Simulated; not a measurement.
**2H-NbOSe monolayer in a perpendicular field**

What dipole does a perpendicular field induce in the 2H-NbOSe monolayer? A positive field points along +c.

Main program and level: unnamed code; plane-wave DFT, PBE-D3(BJ), built-in PAW (set soft_1); PAW set soft_1.

**1. Starting point**

The cell holds 3 atoms: 1 Se, 1 Nb and 1 O. Cell: a = 3.210 Å, b = 3.210 Å, c = 37.159 Å, α = 90.0°, β = 90.0°, γ = 120.0°. Vacuum lies along c.

**2. Relaxation**

The starting cell is a guess, so the in-plane lattice and the atoms are relaxed first, with the slab cut off from its images along the normal.

Input file input.yaml:

```yaml
crystal:
  lattice:
    - [3.210232, 0.0, 0.0]
    - [-1.605116, 2.780142464, 0.0]
    - [0.0, 0.0, 37.1592870723]
  atoms:
    - { symbol: Se, position: [0.3333333333, 0.6666666667, 0.4588354983] }
    - { symbol: Nb, position: [0.0, 0.0, 0.5115238329], spin: 1.0 }
    - { symbol: O, position: [0.3333333333, 0.6666666667, 0.5411645017] }
  periodic: [true, true, false]
magnetization:
  spin_polarized: true
kpoints:
  mp_grid: { grid: [12, 12, 1] }
hamiltonian:
  xc: pbe
  dispersion: d3bj
  pseudopotentials: { kind: paw, paw: { folder: soft_1 } }
scf:
  occupations: { method: fermi_dirac, width: 0.05 }
  convergence: { dr2_threshold: 1.0e-09 }
relax:
  f_tol: 0.004
  max_steps: 90
  cell: {}
output:
  write_potential: true
  write_density: true
  volumetric_format: npy
```

Launch:

```bash
$ dft run input.yaml --threads 2 --pin off --max-ram 3072MiB --backend cpu --events-out ev --progress --plain --runs-dir out
```

Numbers of over 12 decimals in the logs are rounded to 6 here.

Output:

```text
Warning: relax.cell: scf.convergence.dr2_threshold = 1e-9 eV is looser than the 1.75906674048e-10 eV advised for a relaxation that steers and ends on the stress (1e-10 eV for each atom of the cell: 3, times the square of relax.cell.stress_2d_tol = 0.05 N/m over 13.1 Å (the atoms' height at the walk's start and 5 Å past either face), 3.829e-2 GPa, over a crystal's default 0.05). What an SCF threshold leaves in a stress goes as its square root, and in the free energy as the threshold itself, and one threshold admits the most on a small cell: [figures from the program's tests cut] Set scf.convergence.dr2_threshold to 1.75906674048e-10 eV or tighter. [rest of the remark cut]
Engine: dft, aarch64-unknown-linux-gnu
Pseudopotentials: kind: paw
Pseudopotential: Se, paw, valence charge 16, recommended cutoff 420 eV (normal), soft_1/Se.paw
Pseudopotential: Nb, paw, valence charge 13, recommended cutoff 420 eV (normal), soft_1/Nb.paw
Pseudopotential: O, paw, valence charge 6, recommended cutoff 420 eV (normal), soft_1/O.paw
Functional definition: PBE
  parameter kappa = 0.804
  parameter beta = 0.066725
  exchange = pbe_x(kappa = kappa, mu = beta*pi^2/3)
  correlation = pbe_c(beta = beta)
Crystal: 3 atoms, lattice volume = 331.643 Å³
Basis set: ecut = 420 eV, 6617 PW (Γ), exchange–correlation on 48×48×500 points (8 copies of the dense FFT grid, shifted against one another)
Bands: 22, of which v1, the nominal top of the filled ones, is band 18 counted from 1 (17 counted from 0)
Symmetry: 6 space group operations
Space group: P3m1 (ITA 156), of the structure as read, at distance tolerance 6.9e-5 Å
Magnetic group: BNS 156.49 (UNI 1279), of the structure as read, at distance tolerance 6.9e-5 Å
k-points: 19 of 144 (time reversal used)
Non-local potential: Se, projectors of the file, l = 0: 2, l = 1: 2, l = 2: 3, l = 3: 1
Non-local potential: Nb, projectors of the file, l = 0: 3, l = 1: 2, l = 2: 2, l = 3: 1
Non-local potential: O, projectors of the file, l = 0: 2, l = 1: 2, l = 2: 1
PAW form: soft (Blöchl's): semilocal exchange-correlation on the pseudo side does not see the compensation charge
PAW one-centre angular grid: Se, 590 points (default); XC on 64 Gauss nodes
PAW one-centre angular grid: Nb, 590 points (default); XC on 64 Gauss nodes
PAW one-centre angular grid: O, 110 points (default); XC on 64 Gauss nodes
Initial density: superposition of atomic densities (neutral atoms: chi_scale 0, normalization atom)
Starting moments: Σ|m| = 1 μB on 1 of 3 sites
Initial wavefunctions: pseudopotential atomic-orbital guess
Functional: x = pbe(κ = 0.804, μ = 0.219515), c = pbe(β = 0.066725)
SCF iter   1: F=—  HF=-10593.116938 eV  |F-HF|=—  |Δ(HF+E_count)|=         —  Δρ=2.63e-2 (↑2.63e-2 ↓2.42e-2)  dr2=1.11e1  dr2_m=3.06e-2  M=0.840 μB ∫|m|=0.903 μB  β_m=0.30  ethr=3.10e-3  ⟨swp⟩=14.8  Hψ=6457  notcnv=0
Mixer restart at iter 1: flushing history
preconditioner: auto → LDOS  [metal: Δε(μ)=0.038 eV  Ē_g=8.222 eV  σ=0.050 eV  W_gap=0.19  n_scr=22 (ndim 8)  ℏωp=7.9 eV  f_vac=0.813  D(μ)=1.29/eV (n_scr^D=8)]
spin=Collinear: LDOS preconditioning applied to the charge; magnetization (m = ρ↑ − ρ↓) channel mixes plain (no charge-response kernel on spin).
SCF iter   2: F=—  HF=-10591.732449 eV  |F-HF|=—  |Δ(HF+E_count)|=    1.38e0  Δρ=1.46e-2 (↑1.46e-2 ↓1.30e-2)  dr2=3.75e0  dr2_m=1.47e-2  M=0.823 μB ∫|m|=0.889 μB  β_m=0.48  ethr=3.10e-3  ⟨swp⟩=3.9  Hψ=2178  notcnv=0
SCF iter   3: F=—  HF=-10591.331561 eV  |F-HF|=—  |Δ(HF+E_count)|=   4.01e-1  Δρ=3.73e-3 (↑3.21e-3 ↓3.73e-3)  dr2=6.49e-2  dr2_m=2.53e-3  M=0.761 μB ∫|m|=0.825 μB  β_m=0.57  ethr=3.10e-3  ⟨swp⟩=3.4  Hψ=2182  notcnv=0
SCF iter   4: F=—  HF=-10591.349560 eV  |F-HF|=—  |Δ(HF+E_count)|=         —  Δρ=1.56e-3 (↑1.56e-3 ↓1.00e-3)  dr2=1.66e-2  dr2_m=2.32e-3  M=0.739 μB ∫|m|=0.766 μB  β_m=0.57  ethr=1.85e-4  ⟨swp⟩=3.8  Hψ=2446  notcnv=0
SCF iter   5: F=—  HF=-10591.352793 eV  |F-HF|=—  |Δ(HF+E_count)|=   3.23e-3  Δρ=6.15e-4 (↑6.15e-4 ↓5.33e-4)  dr2=1.30e-3  dr2_m=7.21e-4  M=0.738 μB ∫|m|=0.759 μB  β_m=0.72  ethr=4.76e-5  ⟨swp⟩=3.0  Hψ=1512  notcnv=0
SCF iter   6: F=—  HF=-10591.353818 eV  |F-HF|=—  |Δ(HF+E_count)|=   1.02e-3  Δρ=2.70e-4 (↑2.70e-4 ↓2.22e-4)  dr2=2.19e-3  dr2_m=1.22e-4  M=0.738 μB ∫|m|=0.757 μB  β_m=0.72  ethr=3.72e-6  ⟨swp⟩=4.1  Hψ=1946  notcnv=0
SCF iter   7: F=—  HF=-10591.353817 eV  |F-HF|=—  |Δ(HF+E_count)|=   8.67e-7  Δρ=8.93e-5 (↑7.12e-5 ↓8.93e-5)  dr2=4.55e-5  dr2_m=1.22e-5  M=0.739 μB ∫|m|=0.756 μB  β_m=0.77  ethr=3.72e-6  ⟨swp⟩=2.4  Hψ=1114  notcnv=0
SCF iter   8: F=—  HF=-10591.353865 eV  |F-HF|=—  |Δ(HF+E_count)|=   4.78e-5  Δρ=2.76e-5 (↑2.00e-5 ↓2.76e-5)  dr2=2.61e-6  dr2_m=1.19e-6  M=0.739 μB ∫|m|=0.756 μB  β_m=0.77  ethr=1.30e-7  ⟨swp⟩=3.6  Hψ=1859  notcnv=0
SCF iter   9: F=—  HF=-10591.353872 eV  |F-HF|=—  |Δ(HF+E_count)|=   7.05e-6  Δρ=6.23e-6 (↑6.23e-6 ↓5.46e-6)  dr2=7.31e-8  dr2_m=7.90e-8  M=0.739 μB ∫|m|=0.756 μB  β_m=0.83  ethr=7.47e-9  ⟨swp⟩=4.3  Hψ=2047  notcnv=0
SCF iter  10: F=—  HF=-10591.353873 eV  |F-HF|=—  |Δ(HF+E_count)|=   9.64e-7  Δρ=1.67e-6 (↑1.65e-6 ↓1.67e-6)  dr2=2.50e-8  dr2_m=4.00e-9  M=0.740 μB ∫|m|=0.756 μB  β_m=0.88  ethr=2.09e-10  ⟨swp⟩=3.7  Hψ=1955  notcnv=0
SCF iter  11: F=—  HF=-10591.353873 eV  |F-HF|=—  |Δ(HF+E_count)|=   8.46e-8  Δρ=5.73e-7 (↑5.73e-7 ↓4.60e-7)  dr2=2.58e-9  dr2_m=4.57e-10  M=0.740 μB ∫|m|=0.756 μB  β_m=0.77  ethr=7.14e-11  ⟨swp⟩=3.1  Hψ=1754  notcnv=0
SCF iter  12: F=-10591.353873 eV  HF=-10591.353873 eV  |F-HF|=6.35e-9  |Δ(HF+E_count)|=   1.04e-8  Δρ=2.25e-7 (↑1.37e-7 ↓2.25e-7)  dr2=2.11e-10  dr2_m=7.42e-11  M=0.740 μB ∫|m|=0.756 μB  ethr=2.86e-12  ⟨swp⟩=10.1  Hψ=7040  notcnv=0
SCF 1 converged in 12 iterations: F = -10591.353873 eV  dr2 = 2.11e-10
  Residual-converged pass: ⟨swp⟩=1.1  Hψ=990  notcnv=0  max |occ|·‖R‖ = 7.0e-9 eV (tolerance 1.0e-8 eV)  dr2=2.11e-10  dr2_m=7.42e-11  dr2_onsite=2.47e-11  max |Δocc| = 1.1e-12
  greatest PAW one-centre occupation: 1.000 electrons in one spin orbital (limit 2), on the Se atom at site 0 (counted from 0), in its partial waves of l = 2
relax step   1: F+E_penalty+E_count = -10591.35387299 eV  Δ(F+E_penalty+E_count) = +0.000e0 eV  max|allowed force component| = 1.886e0 eV/Å  Δτ_max = 0.0000 Å  P = -3.729 N/m  Ω = 331.643 Å³  fix = [c, alpha, beta]  reactions: c -0.000 N/m  (12 SCF iters, accepted)
Crystal: 3 atoms, lattice volume = 330.896 Å³
Basis set: ecut = 420 eV, 6593 PW (Γ), exchange–correlation on 48×48×500 points (8 copies of the dense FFT grid, shifted against one another)
Initial density: handed on by an earlier stage of this run
[...]
SCF iter   9: F=—  HF=-10591.571413 eV  |F-HF|=—  |Δ(HF+E_count)|=   1.58e-7  Δρ=1.39e-6 (↑1.39e-6 ↓1.13e-6)  dr2=1.99e-8  dr2_m=9.28e-10  M=0.677 μB ∫|m|=0.692 μB  β_m=0.87  ethr=4.79e-10  ⟨swp⟩=3.2  Hψ=1845  notcnv=0
SCF iter  10: F=—  HF=-10591.571413 eV  |F-HF|=—  |Δ(HF+E_count)|=   1.16e-7  Δρ=4.22e-7 (↑3.30e-7 ↓4.22e-7)  dr2=2.20e-9  dr2_m=2.09e-11  M=0.677 μB ∫|m|=0.692 μB  β_m=0.85  ethr=5.70e-11  ⟨swp⟩=3.4  Hψ=1790  notcnv=0
SCF iter  11: F=-10591.571413 eV  HF=-10591.571413 eV  |F-HF|=1.12e-8  |Δ(HF+E_count)|=   3.15e-8  Δρ=1.40e-7 (↑1.16e-7 ↓1.40e-7)  dr2=1.17e-10  dr2_m=1.22e-11  M=0.677 μB ∫|m|=0.692 μB  ethr=2.86e-12  ⟨swp⟩=9.2  Hψ=6591  notcnv=0
SCF 3 converged in 11 iterations: F = -10591.571413 eV  dr2 = 1.17e-10
relax step   3: F+E_penalty+E_count = -10591.57141279 eV  Δ(F+E_penalty+E_count) = -1.028e-1 eV  max|allowed force component| = 2.690e-1 eV/Å  Δτ_max = 0.0883 Å  P = -0.682 N/m  Ω = 329.994 Å³  energy of the carried Pulay correction = +2.318e-4 eV  fix = [c, alpha, beta]  reactions: c -0.000 N/m  (11 SCF iters, accepted)
[...]
relax step   4: F+E_penalty+E_count = -10591.57472344 eV  Δ(F+E_penalty+E_count) = -3.311e-3 eV  max|allowed force component| = 3.597e-2 eV/Å  Δτ_max = 0.0106 Å  P = -0.081 N/m  Ω = 328.976 Å³  energy of the carried Pulay correction = +3.754e-4 eV  fix = [c, alpha, beta]  reactions: c -0.000 N/m  (9 SCF iters, accepted)
[...]
relax step   5: F+E_penalty+E_count = -10591.57480085 eV  Δ(F+E_penalty+E_count) = -7.740e-5 eV  max|allowed force component| = 6.004e-3 eV/Å  Δτ_max = 0.0019 Å  P = +0.009 N/m  Ω = 328.888 Å³  energy of the carried Pulay correction = +3.878e-4 eV  fix = [c, alpha, beta]  reactions: c +0.000 N/m  (8 SCF iters, accepted)
[...]
relax step   6: F+E_penalty+E_count = -10591.57479810 eV  Δ(F+E_penalty+E_count) = +2.745e-6 eV  max|allowed force component| = 5.750e-4 eV/Å  Δτ_max = 0.0001 Å  P = -0.001 N/m  Ω = 328.914 Å³  energy of the carried Pulay correction = +3.841e-4 eV  fix = [c, alpha, beta]  reactions: c -0.000 N/m  (5 SCF iters, accepted)
Initial wavefunctions: pseudopotential atomic-orbital guess (no wavefunctions were taken with the density)
iter 1 solved again at ethr=6.65e-8 eV; its pass at ethr=3.10e-3 eV (dr2=2.33e-5 eV) is discarded
SCF iter   1: F=—  HF=-10591.574543 eV  |F-HF|=—  |Δ(HF+E_count)|=         —  Δρ=7.09e-6 (↑7.09e-6 ↓6.95e-6)  dr2=1.05e-7  dr2_m=2.23e-10  M=0.660 μB ∫|m|=0.674 μB  β_m=0.65  ethr=6.65e-8  ⟨swp⟩=6.7  Hψ=10955  notcnv=0
spin=Collinear: LDOS preconditioning applied to the charge; magnetization (m = ρ↑ − ρ↓) channel mixes plain (no charge-response kernel on spin).
SCF iter   2: F=—  HF=-10591.574429 eV  |F-HF|=—  |Δ(HF+E_count)|=   1.13e-4  Δρ=2.24e-6 (↑2.24e-6 ↓2.16e-6)  dr2=1.23e-8  dr2_m=4.88e-11  M=0.660 μB ∫|m|=0.674 μB  β_m=0.56  ethr=3.00e-10  ⟨swp⟩=3.8  Hψ=2042  notcnv=0
SCF iter   3: F=—  HF=-10591.574429 eV  |F-HF|=—  |Δ(HF+E_count)|=   4.07e-8  Δρ=7.75e-7 (↑7.75e-7 ↓7.63e-7)  dr2=1.94e-9  dr2_m=1.96e-11  M=0.660 μB ∫|m|=0.674 μB  β_m=0.67  ethr=3.53e-11  ⟨swp⟩=3.3  Hψ=1507  notcnv=0
SCF iter   4: F=—  HF=-10591.574429 eV  |F-HF|=—  |Δ(HF+E_count)|=   8.70e-9  Δρ=1.89e-7 (↑1.89e-7 ↓1.82e-7)  dr2=1.16e-9  dr2_m=2.37e-12  M=0.660 μB ∫|m|=0.674 μB  β_m=0.64  ethr=5.55e-12  ⟨swp⟩=3.0  Hψ=1470  notcnv=0
SCF iter   5: F=-10591.574429 eV  HF=-10591.574429 eV  |F-HF|=5.57e-9  |Δ(HF+E_count)|=   4.83e-9  Δρ=7.35e-8 (↑7.35e-8 ↓7.34e-8)  dr2=1.00e-10  dr2_m=8.62e-13  M=0.660 μB ∫|m|=0.674 μB  ethr=2.86e-12  ⟨swp⟩=14.4  Hψ=6220  notcnv=0
SCF 7 converged in 5 iterations: F = -10591.574429 eV  dr2 = 1.00e-10
relax step   7: F+E_penalty+E_count = -10591.57442941 eV  Δ(F+E_penalty+E_count) = +3.687e-4 eV  max|allowed force component| = 5.033e-4 eV/Å  Δτ_max = 0.0000 Å  P = -0.010 N/m  Ω = 328.914 Å³  fix = [c, alpha, beta]  reactions: c -0.000 N/m  stress off target by 9.78e-3 N/m on what of the cell is left free  SCF on the basis re-selected at this cell (its energy is not comparable with the rows above)  (5 SCF iters)
basis re-selected at this cell: Δ(F+E_penalty+E_count) = +3.687e-4 eV, ΔP = -0.009 N/m vs the last step (what re-selecting the basis moved, of the pressure what is left beyond the Pulay correction that the steps carried, after the strain that the cell walked since its last selection, with what the two solves' SCF thresholds leave and, on support functions, any second-order correction that the steps lacked; it is no m [...]
WARN: The output density's exchange-correlation potential varies sharply where the density is thin. Do not read a vacuum level from v_tot or v_xc, or from such a field of the output density. On a cell that repeats whose density bears no net charge and no dipole along the vacuum's axis use v_es (v_loc + v_h of the components); under efield.dipole_correction with no amplitude use v_es + v_field, which holds any externa [...]
SCF converged after 5 iterations
Magnetization: 0.6599 μB (17.8299 up, 17.1701 down)
Absolute magnetization: 0.6742 μB (∫|ρ↑−ρ↓|, with the PAW one-centre terms)
Spin contamination: 0.0031 ħ² per cell (⟨S²⟩ above its minimum at these occupations)
Per-site moments (μB) at R_I (Å): [(0.00224774, 1.070965), (0.241677, 0.867517), (0.080485, 0.867517)]
Free energy (F): -10591.574429 eV
Harris-Foulkes:  -10591.574429 eV  (|F-HF|=5.57e-9)
Internal energy: -10591.555310 eV  (E = F + TS)
E sigma→0 (E₀):  -10591.564870 eV
Entropy (-TS):   -0.019119 eV (-6.373 meV/atom)
Fermi energy:    -5.319589 eV
--- Per-component energies (eV) ---
  E_band       = -1072.433279
  E_kinetic    = 651.658726
  E_local      = -102271.757608  (includes V_loc(G=0)·N_el)
  E_nonlocal   = -209.063129
  E_hartree    = 50743.363627
  E_xc         = -322.830746
  E_vxc        = -382.873031  (∫ρ·V_xc dr)
  E_paw        = -5373.603809  (= ΣΔE_a)
  E_vpaw       = -347.126059  (= ΣTr[D̂ρ^β])
  E_aug_tail   = 0.000482  (compensation charges beyond the density's cutoff)
  E_ewald      = 46191.419523
  E_disp       = -0.742376  (pairwise vdW)
  E_smearing   = -0.019119  (= −TS)
  E_closure    = -0.000000  (closes the sum)
  Σ components = -10591.574429   (vs F -10591.574429, Δ=0.00e0)
--- Forces (eV/Å), atoms counted from 1 ---
  atom   1  Se     0.00000000    -0.00000000     0.00024187
  atom   2  Nb     0.00000000    -0.00000000    -0.00050285
  atom   3  O     -0.00000000    -0.00000000     0.00026246
  max |Σ_I F_I| component: 1.48e-6 eV/Å
--- 2D stress c σ (N/m, compression-positive) ---
       -0.009776       0.000000      -0.000000
        0.000000      -0.009776      -0.000000
       -0.000000      -0.000000      -0.000000
  P = ½ c Tr σ = -0.0098 N/m
--- Band table (eV; the first three rows and the last of 38) ---
  k-point 0 ↑: bands = [... 14 lower, -8.2466, -6.1747, -6.1747, -4.4801, -2.3014, -2.3014, -2.0639, -2.0639]
  k-point 1 ↑: bands = [... 14 lower, -8.1742, -6.4819, -6.2655, -4.5685, -2.5783, -2.3015, -2.2692, -1.9888]
  k-point 2 ↑: bands = [... 14 lower, -8.0855, -7.1992, -6.4507, -4.9880, -3.0229, -2.4678, -2.2008, -1.6367]
  k-point 18 ↓: bands = [... 14 lower, -9.5663, -8.9602, -7.3853, -5.2716, -3.3327, -1.9753, -1.0851, -0.9795]
  the weakly bound empty levels are not read free of the cell's end (no_gap_told)
--- Relaxed structure (6 steps of the walk, 6 accepted, 1 SCFs on fresh bases) ---
  F+E_penalty+E_count = -10591.57442941 eV   max|allowed force component| = 5.033e-4 eV/Å   (the final SCF, on the basis selected at the relaxed cell)
  cell:  # Å, volume = 328.9143 Å³
    - [3.196998, -4.897494273321229e-19, 0]
    - [-1.598499, 2.768682, 0]
    - [0, 0, 37.1592870723]
  atoms:
    - { symbol: Se, position: [0.333333, 0.666667, 0.462042] }
    - { symbol: Nb, position: [-1.4811235598405638e-19, -3.700743415524895e-17, 0.511178] }
    - { symbol: O, position: [0.333333, 0.666667, 0.538303] }
```

It took 97 s on 2 threads of Arm Neoverse V2, shared host; peak memory 0.66 GiB; 3.2 min of CPU time.

The steps of the relaxation:

```csv
step,energy less that of the first step (eV),largest force component (eV/Å),volume (Å³)
1,0.0000,1.8862,331.64
2,-0.1147,1.9318,330.90
3,-0.2175,0.2690,329.99
4,-0.2208,0.0360,328.98
5,-0.2209,0.0060,328.89
6,-0.2209,0.0006,328.91
7*,-0.2206,0.0005,328.91
```

Relaxation steps marked * repeat the geometry before them on a plane-wave basis chosen anew for their cell, so energy and pressure can jump there.

Forces are held to the 6 operations that the run works with; a distortion that breaks them can't arise in this run.

```csv
cell as run,before,after,change
a (Å),3.210,3.197,-0.4 %
b (Å),3.210,3.197,-0.4 %
```

The atoms that moved most (Å, along periodic axes as changes of fractional coordinates times the final cell, across vacuum about the mean position):

```csv
atom,dx,dy,dz,length
Se1,0.000,0.000,0.119,0.119
O3,0.000,0.000,-0.106,0.106
Nb2,0.000,0.000,-0.013,0.013
```

The relaxed structure:

```cif
data_structure
_symmetry_space_group_name_H-M 'P 1'
_symmetry_Int_Tables_number 1
_cell_length_a 3.1970
_cell_length_b 3.1970
_cell_length_c 37.1593
_cell_angle_alpha 90.000
_cell_angle_beta 90.000
_cell_angle_gamma 120.000
_cell_volume 328.91
loop_
_atom_site_label
_atom_site_type_symbol
_atom_site_fract_x
_atom_site_fract_y
_atom_site_fract_z
_atom_site_occupancy
Se1 Se 0.33333 0.66667 0.46204 1
Nb2 Nb 0.00000 0.00000 0.51118 1
O3 O 0.33333 0.66667 0.53830 1
```

Numbers from this step:

```yaml
energy_at_zero_smearing: -10591.5649 eV
total_moment: 0.6599 μB
site_moments: 0.002248, 0.2417, 0.08049 μB
```

Site moment by atom:

```csv
atom,site moment (μB)
Se1,0.002
Nb2,0.242
O3,0.080
```

The lattice constant a goes from 3.210 to 3.197 Å.

(Part 1 of 2 ends here.)

[Logs are printed without paths, hosts, clocks, repeated set-up lines and the standing remarks that a program may print on its own settings, such as how far it seeks lower states.]

[Hosts, paths, dates, database ids (printed as entryN), source tags and the programs' standing remarks are cut or masked in the printed files.]

[Maps of the electrostatic potential energy from the program leave out the sawtooth potential of an applied field or a dipole correction, so their vacuum need not be flat; planar profiles and work functions include it.]
